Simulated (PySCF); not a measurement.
Gas-phase reaction: 4 HBr + Si2H6 + 3 SiHCl ⇌ 2 SiH2Br2 + 3 SiH3Cl

Energies from PySCF, thermal terms from the rigid-rotor harmonic-oscillator model, ideal gas at 1 bar. † marks an energy on the PBE0/def2-TZVP geometry and frequencies; other levels use their own. MP2 and CCSD(T) freeze the core. All species are closed-shell singlets. Br: all electrons, no relativistic terms. SiHCl: computed as isolated molecules; such fragments, hydroxides, amides, oligomers or adducts are transient or little studied in the gas. MP2 isn't extrapolated to the basis-set limit; its ΔH°(298 K) is -910.5 kJ in def2-SVP and -961.1 kJ in def2-TZVPP. CCSD(T) isn't extrapolated to the basis-set limit; its ΔH°(298 K) is -823.4 kJ in def2-SVP and -878.3 kJ in def2-TZVPP. The harmonic model lacks anharmonicity and excited electronic states, which grow with temperature; levels with a mode under 35 cm⁻¹ are left out. Internal rotation in Si2H6 is treated as a harmonic vibration of one conformer, which makes the entropy rough. Soft modes under 120 cm⁻¹ make the harmonic entropy rough for SiH2Br2.

| level | ΔE electronic, kJ | ΔH°(298 K), kJ | ΔS°(298 K), J/K | ΔG°(2500 K), kJ |
|---|---|---|---|---|
| BLYP/def2-TZVP† | -824 | -788 | -449 | 316 |
| CCSD(T)/def2-SVP† | -860 | -823 | -449 | 281 |
| CCSD(T)/def2-TZVPP† | -915 | -878 | -449 | 226 |
| HF/def2-TZVP† | -959 | -922 | -449 | 182 |
| M06-2X/def2-TZVP† | -958 | -922 | -449 | 182 |
| MP2/def2-TZVPP† | -998 | -961 | -449 | 143 |
| PBE/def2-SVP | -869 | -834 | -448 | 264 |
| PBE/def2-TZVP† | -892 | -856 | -449 | 248 |
| PBE0/def2-QZVP† | -944 | -907 | -449 | 197 |
| LDA/def2-TZVP† | -968 | -931 | -449 | 173 |
| ωB97X-V/def2-TZVP† | -979 | -942 | -449 | 162 |
ΔH° is lowest at MP2/def2-TZVPP† and highest at BLYP/def2-TZVP†. No reference value is set beside these.
